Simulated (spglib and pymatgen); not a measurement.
Space group P6₃/mmc (No. 194); a = 5.742 Å, b = 5.742 Å, c = 6.816 Å, α = 90.00°, β = 90.00°, γ = 120.00°

```
atom  site  symmetry       x       y       z
----  ----  --------  ------  ------  ------
K       2c      -6m2  0.3333  0.6667  0.2500
K       2a      -3m.  0.0000  0.0000  0.0000
C       2d      -6m2  0.6667  0.3333  0.2500
O       6h       mm2  0.4062  0.2031  0.2500
```

Question: Do the factor-group analysis of the Γ-point phonons.

Answer: Point group 6/mmm, 12 atoms in the primitive cell, 36 modes. Γ = A1g + A2g + 3B1g + E1g + 4E2g + 4A2u + B1u + 2B2u + 5E1u + 2E2u. Acoustic: A2u + E1u. IR active: 3A2u + 4E1u. Raman active: A1g + E1g + 4E2g. Silent: A2g + 3B1g + B1u + 2B2u + 2E2u. (Labels as in phonopy's character tables, standard setting.)

Structure: Materials Project mp-10662, relaxed with DFT. Worked out with spglib and pymatgen to 0.01 Å.
